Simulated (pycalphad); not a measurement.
An equivalent pycalphad script:

```python
from pycalphad import Database, equilibrium, calculate, variables as v
import numpy as np
db = Database('COST507.tdb')
comps = ['V', 'ZR', 'VA']
phases = ['BCC_A2', 'HCP_A3', 'LIQUID', 'OMEGA', 'V2ZR']
eq = equilibrium(db, comps, phases, {v.X('ZR'): 0.0512, v.T: np.arange(2400, 499, -40), v.P: 101325, v.N: 1}, output=['HM', 'SM'])
```

All values are pycalphad results on the COST 507 light-alloy database (1999) (1 atm), not direct measurements. These are 1990s assessments: newer ones move some temperatures and phases. Amounts are mole fractions of atoms. Diffusion is slow at the low end, where real alloys seldom reach equilibrium.

Results at three of the temperatures:

```
T = 1840.00 K, P = 101325 Pa, N = 1 mol of atoms
G = -108661 J/mol, H = 49817 J/mol, S = 86.13 J/(mol K)  (SER reference)
chemical potentials (J/mol): V -107127, Zr -137102
phase             fraction       x(V)      x(Zr)
BCC_A2              0.9587     0.9599     0.0401
LIQUID              0.0413     0.6919     0.3081
```

```
T = 1280.00 K, P = 101325 Pa, N = 1 mol of atoms
G = -64117 J/mol, H = 28546 J/mol, S = 72.39 J/(mol K)  (SER reference)
chemical potentials (J/mol): V -63263, Zr -79941
phase             fraction       x(V)      x(Zr)
BCC_A2              0.9009     0.9798     0.0202
V2ZR                0.0991     0.6667     0.3333
```

```
T = 760.00 K, P = 101325 Pa, N = 1 mol of atoms
G = -30471 J/mol, H = 12191 J/mol, S = 56.13 J/(mol K)  (SER reference)
chemical potentials (J/mol): V -29907, Zr -40915
phase             fraction       x(V)      x(Zr)
BCC_A2              0.8497     0.9987     0.0013
V2ZR                0.1503     0.6667     0.3333
```

Changes of the phase set, refined by bisection:

```tsv
T (K)	phases above	phases below
2118.2	liquid	bcc + liquid
1552.8	bcc + liquid	bcc + V2ZR
```

Database names, with the compositions (at.%) that they take in these runs: V2ZR: V 67 Zr 33. BCC_A2 is bcc.
